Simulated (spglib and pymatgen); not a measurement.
AgF2: a form to analyse

```yaml
crystal:
  lattice:
    - [3.68139, 0.00000, 0.00000]
    - [0.00000, 5.18939, 0.00000]
    - [-3.53063, 0.00000, 4.62081]
  atoms:
    - { symbol: Ag, position: [0.00000, 0.50000, 0.50000] }
    - { symbol: Ag, position: [0.00000, 0.00000, 0.00000] }
    - { symbol: F, position: [0.76615, 0.20661, 0.19731] }
    - { symbol: F, position: [0.23385, 0.79339, 0.80269] }
    - { symbol: F, position: [0.23385, 0.70661, 0.30269] }
    - { symbol: F, position: [0.76615, 0.29339, 0.69731] }
```

**Question.** Compute the reciprocal basis b1, b2, b3 (a_i·b_j = 2π δ_ij).

**Answer.** rows in 1/Å:
```
1.7067  0.0000  1.3041
0.0000  1.2108  0.0000
0.0000  0.0000  1.3598
```

Zone volume 2.810 Å⁻³.

**Question.** Reduce the Γ-centred 16×10×10 Monkhorst–Pack mesh by symmetry and time reversal: how many points are left?

**Answer.** 492 of 1600.

Structure: Materials Project mp-7715, relaxed with DFT. Worked out with spglib and pymatgen to 0.01 Å.
